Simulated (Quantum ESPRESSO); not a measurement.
```
Ba2CdMoO6
1.0
    0.00000     4.23742     4.23742
    4.23742     0.00000     4.23742
    4.23742     4.23742     0.00000
Ba Cd Mo O
2 1 1 6
Direct
  0.25000   0.25000   0.25000
  0.75000   0.75000   0.75000
  0.50000   0.50000   0.50000
  0.00000   0.00000   0.00000
  0.76995   0.23005   0.23005
  0.23005   0.76995   0.76995
  0.23005   0.76995   0.23005
  0.76995   0.23005   0.76995
  0.23005   0.23005   0.76995
  0.76995   0.76995   0.23005
```
The cell comes from the Materials Project (a computed structure). It is Ba2CdMoO6 in Fm-3m; whether this form has been observed was not checked. Stability against distortions was not tested. Forces on the atoms reach 0.47 eV/Å at this level. The run has no spin polarisation.

A lattice sum over point charges, one formal value an element (Ba +2, Cd +2, Mo +6, O -2), with no Sternheimer factor, costs far less than a self-consistent run. Taken along the main axis of each site's self-consistent tensor, it gives:

```
site                         V along that axis, point charges (a.u.)
---------------------------  ---------------------------------------
O (atoms 5, 6, 7, 8, 9, 10)                                    0.206
```

Task: How do the values of the PAW reconstruction of the field gradient on a scalar-relativistic PBE ground state (a modified build of Quantum ESPRESSO, JTH datasets) compare?

Result: 
```
site  Vzz, PAW (a.u.)  PAW over point charges
----  ---------------  ----------------------
O               0.287                     1.4
```
  Cores are frozen. Against all-electron runs on small test molecules, this scheme's |Vzz| missed by −2 to +6 % on O.
